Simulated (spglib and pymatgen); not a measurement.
Simulated powder pattern, Co Kα, λ = 1.79026 Å (kinematic, ideal powder, no thermal factors, no anomalous dispersion; the 14 strongest lines at most, above 1 %, up to 2θ = 90°):

```csv
2θ (°),I/Imax (%)
21.29,6.6
24.64,75
35.12,100
43.37,52
50.52,31
56.99,41
63.01,37
67.32,1.4
74.23,18
79.59,22
84.85,22
```

### Question
Pick the candidate that matches the pattern.
A. Tl2SnF6, P-3m1 (No. 164), a = b = 6.0064 Å, c = 4.8076 Å, α = β = 90.00°, γ = 120.00°
B. Tl2SiF6, Fm-3m (No. 225), a = b = c = 8.3914 Å, α = β = γ = 90.00°
C. TiTl2F6, P-3m1 (No. 164), a = b = 5.9191 Å, c = 4.7642 Å, α = β = 90.00°, γ = 120.00°
D. Tl2GeF6, P-3m1 (No. 164), a = b = 5.8255 Å, c = 4.7974 Å, α = β = 90.00°, γ = 120.00°

### Answer
B, Tl2SiF6, Fm-3m (No. 225), a = b = c = 8.3914 Å, α = β = γ = 90.00°

Other candidates: Tl2GeF6, DFT-relaxed, Materials Project mp-1208162; TiTl2F6, DFT-relaxed, Materials Project mp-10402; Tl2SnF6, DFT-relaxed, Materials Project mp-10401.

Coordinates from mp-5033 of the Materials Project (computed, not measured). Worked out with spglib and pymatgen to 0.01 Å.
